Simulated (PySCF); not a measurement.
Gas-phase reaction: 2 C₂HF₅ + C₄H₁₀ (n-butane) ⇌ 2 C₂F₅ + 4 CH₃

Computed with PySCF and rigid-rotor harmonic-oscillator thermochemistry at 1 bar. † marks an energy on the PBE0/def2-TZVP geometry and frequencies; other levels use their own. CCSD(T) freezes the core. 6-31G* has spherical d functions here. Open shells (unrestricted): C₂F₅ (multiplicity 2), CH₃ (multiplicity 2); the rest are closed-shell singlets. B3LYP is the form with VWN-RPA correlation. C₂F₅: computed as isolated molecules; such fragments, hydroxides, amides, oligomers or adducts are transient or little studied in the gas. CCSD(T) isn't extrapolated to the basis-set limit.

| level | ΔH°(298 K), kJ |
|---|---|
| B3LYP/def2-TZVP† | [?] |
| BLYP/def2-TZVP† | [?] |
| CCSD(T)/def2-SVP† | 1125 |
| HF/6-31G* | [?] |
| HF/def2-TZVP† | 759 |
| PBE0/def2-SVP† | 1128 |
| LDA/def2-TZVP† | 1322 |

What belongs in the gaps?


- B3LYP/def2-TZVP†, ΔH°(298 K), kJ: 1045
- BLYP/def2-TZVP†, ΔH°(298 K), kJ: 1015
- HF/6-31G*, ΔH°(298 K), kJ: 787
